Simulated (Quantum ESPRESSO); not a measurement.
# Mg in CaF$_{2}$: quadrupolar couplings

Host, cell and atoms relaxed with PBE and no dispersion term (field gradients by a PBE PAW density (pw.x of a modified build of Quantum ESPRESSO, JTH datasets) with the all-electron reconstruction of Petrilli and co-workers, 22.5 Ha, k-mesh 4×4×4 through Γ):

```
site                           site symmetry  Vzz (10²¹ V/m²)  η_Q  ∣C_Q∣ (MHz)
-----------------------------  -------------  ---------------  ---  -----------
Ca (atoms 1, 4, 7, 10)                  m-3m                0    –     0 (⁴³Ca)
F (atoms 2, 3, 5, 6, 8, 9, …)           -43m                0    –            –
```

Its cell: a = b = c = 5.512 Å, α = β = γ = 90.00°.

Changed cell (atom 1 is the new one; 22.5 Ha, k-mesh 4×4×4 through Γ):

```
CELL_PARAMETERS angstrom
      5.38925     0.00000     0.00000
      0.00000     5.38925     0.00000
      0.00000     0.00000     5.38925
ATOMIC_POSITIONS crystal
  Mg 0.00000 0.00000 0.00000
  F  0.24158 0.24158 0.75842
  F  0.24158 0.75842 0.75842
  Ca 0.00000 0.50000 0.50000
  F  0.24158 0.75842 0.24158
  F  0.24158 0.24158 0.24158
  Ca 0.50000 0.00000 0.50000
  F  0.75842 0.24158 0.24158
  F  0.75842 0.75842 0.24158
  Ca 0.50000 0.50000 0.00000
  F  0.75842 0.75842 0.75842
  F  0.75842 0.24158 0.75842
```
The cell was made here from a computed Materials Project entry: one of 4 Ca replaced by Mg, cell and atoms relaxed (PBE without dispersion, pw.x of Quantum ESPRESSO, symmetry kept). The parent is CaF2 in Fm-3m. The swapped cell is a model, not a known phase. Stability against distortions was not tested.

Quadrupole moments taken as inputs (sizes, barn, from the tables of PySCF and pymatgen): ⁴³Ca 0.0408, ²⁵Mg 0.199.

Principal values are ordered |Vxx| ≤ |Vyy| ≤ |Vzz|, η = (Vxx − Vyy)/Vzz, and C_Q = eQVzz/h is given by its size. Cores are frozen. Against all-electron runs on small test molecules, this scheme's |Vzz| missed by −6 to +4 % (−29 % in KF) on F. Ca had no test against all-electron runs.

Problem. What do the sites of the changed cell show?

Solution. 
```csv
site,distance to atom 1 (Å),Vzz (10²¹ V/m²),η_Q,∣C_Q∣ (MHz)
Mg (atom 1),–,0,–,0
"F (atoms 2, 3, 5, 6, 8, 9, …)",2.26,2.13,0.00,–
"Ca (atoms 4, 7, 10)",3.81,1.15,0.00,1.14
```
The swap repeats in every cell, so this is an ordered compound and not a dilute impurity.
